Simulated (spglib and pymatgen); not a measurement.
Space group P-3m1 (No. 164); a = b = 4.180 Å, c = 12.120 Å, α = β = 90.00°, γ = 120.00°

```csv
atom,site,symmetry,x,y,z
Y,2c,3m.,0.0000,0.0000,0.1663
Ga,2d,3m.,0.6667,0.3333,0.0279
I,2d,3m.,0.3333,0.6667,0.3316
```

Task: List the spots of the zero-order Laue zone for the beam along [011].

Result: one of each Friedel pair, out to 0.86 1/Å (kinematic intensities, thin crystal, no double diffraction; above 0.5 % of the strongest):

| hkl | g (1/Å) | d (Å) | I (%) |
|---|---|---|---|
| 1 -1 1 | 0.288 | 3.469 | 100 |
| 0 1 -1 | 0.288 | 3.469 | 7.3 |
| 2 -1 1 | 0.486 | 2.060 | 8.8 |
| 1 1 -1 | 0.486 | 2.060 | 8.8 |
| 1 -2 2 | 0.506 | 1.976 | 5.0 |
| 2 -2 2 | 0.577 | 1.734 | 8.0 |
| 0 2 -2 | 0.577 | 1.734 | 50 |
| 3 -1 1 | 0.736 | 1.360 | 1.9 |
| 2 1 -1 | 0.736 | 1.360 | 17 |
| 3 -2 2 | 0.749 | 1.335 | 29 |
| 1 2 -2 | 0.749 | 1.335 | 4.4 |
| 2 -3 3 | 0.772 | 1.296 | 51 |
| 1 -3 3 | 0.772 | 1.296 | 23 |
| 300 | 0.829 | 1.207 | 73 |
| 3 -3 3 | 0.865 | 1.156 | 7.0 |
| 0 3 -3 | 0.865 | 1.156 | 7.0 |

Coordinates from mp-571210 of the Materials Project (computed, not measured). By spglib and pymatgen, symprec 0.01 Å.
